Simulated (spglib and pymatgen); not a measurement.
Simulated powder pattern, Fe Kα, λ = 1.93735 Å (kinematic, ideal powder, no thermal factors, no anomalous dispersion; the 14 strongest lines at most, above 1 %, up to 2θ = 90°):

```csv
2θ (°),I/Imax (%)
29.59,20
29.88,33
34.64,14
38.65,44
42.55,100
46.38,12
49.05,25
52.86,24
53.04,19
62.07,15
75.13,14
82.89,14
85.87,16
87.28,14
```

Q: To which candidate does the pattern belong?
A. YMgIn, P-62m (No. 189), a = b = 7.5152 Å, c = 4.6675 Å, α = β = 90.00°, γ = 120.00°
B. CeYIn6, P4/mmm (No. 123), a = b = 4.6854 Å, c = 9.2496 Å, α = β = γ = 90.00°
C. YInCu4, F-43m (No. 216), a = b = c = 7.1779 Å, α = β = γ = 90.00°
D. YMgAu, P-62m (No. 189), a = b = 7.5755 Å, c = 4.0941 Å, α = β = 90.00°, γ = 120.00°

A: A, YMgIn, P-62m (No. 189), a = b = 7.5152 Å, c = 4.6675 Å, α = β = 90.00°, γ = 120.00°

Other candidates: YMgAu, DFT-relaxed, Materials Project mp-1205750; YInCu4, DFT-relaxed, Materials Project mp-1071645; CeYIn6, DFT-relaxed, Materials Project mp-1226769.

Coordinates from mp-21503 of the Materials Project (computed, not measured). Worked out with spglib and pymatgen to 0.01 Å.
